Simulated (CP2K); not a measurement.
Input and output of a self-consistent single point for Ca₂Ge (Fm-3m, 3 atoms in the cell) (CP2K).

Method: PBEsol, GPW, DZVP-MOLOPT-SR-GTH basis, GTH-PBE potentials (GTH_POTENTIALS) in CP2K.

The change in words: lattice scaled by 0.98. Reference geometry:
```
CELL_PARAMETERS angstrom
      5.18290     0.00000     0.00000
      2.59145     4.48852     0.00000
      2.59145     1.49617     4.23182
ATOMIC_POSITIONS crystal
  Ca 0.75000 0.75000 0.75000
  Ca 0.25000 0.25000 0.25000
  Ge 0.00000 0.00000 0.00000
```

Reference input (self-consistent single point, DFT PBEsol, GPW, DZVP-MOLOPT-SR-GTH basis, GTH-PBE potentials (GTH_POTENTIALS)): CUTOFF = 500 Ry; REL_CUTOFF = 40 Ry; KPOINTS/SCHEME = MONKHORST-PACK 4 4 4; GAMMA_CENTERED = T; XC_FUNCTIONAL = PBE:PBESOL; Ca/BASIS_SET = DZVP-MOLOPT-SR-GTH; Ca/POTENTIAL = GTH-PBE-q10; Ge/BASIS_SET = DZVP-MOLOPT-SR-GTH; Ge/POTENTIAL = GTH-PBE-q4; METHOD = GPW; EPS_DEFAULT = 1e-10; NGRIDS = 5. This run's input differs from it in these lines:

```diff
@@ -62,5 +62,5 @@
     &CELL
-      A 5.18289500 0.00000000 0.00000000
-      B 2.59144700 4.48851800 0.00000000
-      C 2.59144700 1.49617300 4.23181600
+      A 5.07923700 0.00000000 0.00000000
+      B 2.53961900 4.39874800 0.00000000
+      C 2.53961900 1.46624900 4.14718000
       PERIODIC XYZ
@@ -68,4 +68,4 @@
     &COORD
-      Ca       7.77434175     4.48851825     3.17386200
-      Ca       2.59144725     1.49617275     1.05795400
+      Ca       7.61885625     4.39874775     3.11038500
+      Ca       2.53961875     1.46624925     1.03679500
       Ge       0.00000000     0.00000000     0.00000000
```

Log, with long lists cut:

```
 SCF WAVEFUNCTION OPTIMIZATION

  Step     Update method      Time    Convergence         Total energy    Change
     1 NoMix/Diag. 0.40E+00      -     1.84579445       -77.5926948821 -7.76E+01
     2 Broy./Diag. 0.40E+00      -     0.10228491       -77.0596739825  5.33E-01
     3 Broy./Diag. 0.40E+00      -     0.04160607       -77.1596464405 -1.00E-01
     4 Broy./Diag. 0.40E+00      -     0.00638121       -77.2520161387 -9.24E-02
     5 Broy./Diag. 0.40E+00      -     0.00089298       -77.2805333507 -2.85E-02
     6 Broy./Diag. 0.40E+00      -     0.00041749       -77.2668328756  1.37E-02
     7 Broy./Diag. 0.40E+00      -     0.00005676       -77.2647861434  2.05E-03
     8 Broy./Diag. 0.40E+00      -     0.00001850       -77.2651648330 -3.79E-04
     9 Broy./Diag. 0.40E+00      -     0.00000226       -77.2651863000 -2.15E-05
    10 Broy./Diag. 0.40E+00      -     0.00000046       -77.2651849354  1.36E-06
    11 Broy./Diag. 0.40E+00      -     0.00000001       -77.2651847023  2.33E-07
  *** SCF run converged in    11 steps ***

  Overlap energy of the core charge distribution:               0.00000000000000
  Self energy of the core charge distribution:               -153.02235998218347
  Core Hamiltonian energy:                                     35.81014458162024
  Hartree energy:                                              51.23004018615119
  Exchange-correlation energy:                                -11.28300948790928

  Total energy:                                               -77.26518470232131

 ENERGY| Total FORCE_EVAL ( QS ) energy [hartree]            -77.265184787040511

 FORCES| Atomic forces [hartree/bohr]
 FORCES|   Atom     x               y               z               |f|
 FORCES|      1  3.19443431E-08  5.12398771E-09  2.46307828E-08   4.06616744E-08
   [... lines left out ...]

 STRESS| Analytical stress tensor [bar]
 STRESS|                        x                   y                   z
 STRESS|      x        6.83992668891E+03  -8.61773234523E-01  -6.09365975606E-01
 STRESS|      y       -8.61773234523E-01   6.84138517252E+03  -2.99716553552E-01
 STRESS|      z       -6.09365975606E-01  -2.99716553552E-01   6.84149852164E+03
 STRESS| 1/3 Trace                                             6.84093679435E+03
```

The run converged in 11 iterations. Against the reference run the free energy falls by 4.8 meV/atom, the pressure goes from -1.37 to 0.68 GPa and the gap on the mesh goes from 0.550 to 0.469 eV.

The starting cell comes from a database of computed structures (which also holds hypothetical and non-ambient phases and stackings), without a prior relaxation at this level. Its lattice was rescaled by a random factor within 2.5 % of one. For this run, on top of that: lattice scaled by 0.98. Values carry the incompleteness of an atom-centred basis. The potentials were made for another functional than the one used.
